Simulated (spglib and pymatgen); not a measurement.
## Pr9Ga4 in I4/m

Space group I4/m (No. 87); a = 12.2052 Å, b = 12.2052 Å, c = 5.2063 Å, α = 90.00°, β = 90.00°, γ = 90.00°

```
atom  site  symmetry       x       y       z
----  ----  --------  ------  ------  ------
Pr      2b     4/m..  0.0000  0.0000  0.5000
Pr      8h       m..  0.4060  0.1302  0.0000
Pr      8h       m..  0.1136  0.1859  0.0000
Ga      8h       m..  0.2696  0.3875  0.0000
```

**Question.** Can this crystal be polar, piezoelectric or chiral, and how many independent tensor components has it?

**Answer.** 
```
Quantity                                                                                          Value
------------------------  -----------------------------------------------------------------------------
Point group                                                                                         4/m
Centre of inversion                                                                                 yes
Chiral (Sohncke) group                                                                               no
Spontaneous polarisation                                                                      forbidden
Dielectric tensor                                                 2 independent; non-zero ε11, ε22, ε33
Piezoelectric tensor                                                                           all zero
Elastic tensor            7 independent; non-zero C11, C12, C13, C16, C22, C23, C26, C33, C44, C55, C66
```

(Cartesian frame: a along x, b in the xy plane; Voigt indices.)

Coordinates from mp-1104052 of the Materials Project (computed, not measured). Worked out with spglib and pymatgen to 0.01 Å.
